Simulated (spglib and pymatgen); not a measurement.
## Pm₃Er structure problem

An unreduced description of a crystal follows.

```
CELL_PARAMETERS angstrom
     -3.71085     6.42738     0.00000
    -11.13255     6.42738     5.74135
     -3.71085     6.42738     5.74135
ATOMIC_POSITIONS crystal
  Er 0.40982 0.59197 0.83542
  Er 0.57649 0.25864 0.66876
  Pm 0.07586 0.25990 0.66749
  Pm 0.91046 0.59070 0.83669
  Pm 0.07586 0.75800 0.16939
  Pm 0.57776 0.75800 0.16939
  Pm 0.91046 0.09260 0.33479
  Pm 0.40856 0.09260 0.33479
```

What is the symmetry of this crystal? Give space group, standard cell and sites.

Hexagonal, point group 6/mmm, Pearson symbol hP8; the primitive cell holds 8 atoms. Sites, in one of the equivalent choices of origin:

Space group P6₃/mmc (No. 194); a = b = 7.422 Å, c = 5.741 Å, α = β = 90.00°, γ = 120.00°

```tsv
atom	site	symmetry	x	y	z
Pm	6h	mm2	0.1673	0.3346	0.2500
Er	2d	-6m2	0.6667	0.3333	0.2500
```

The structure is the DFT-relaxed one (GGA, GGA+U or r2SCAN) of Materials Project entry mp-977053. Worked out with spglib and pymatgen to 0.01 Å.
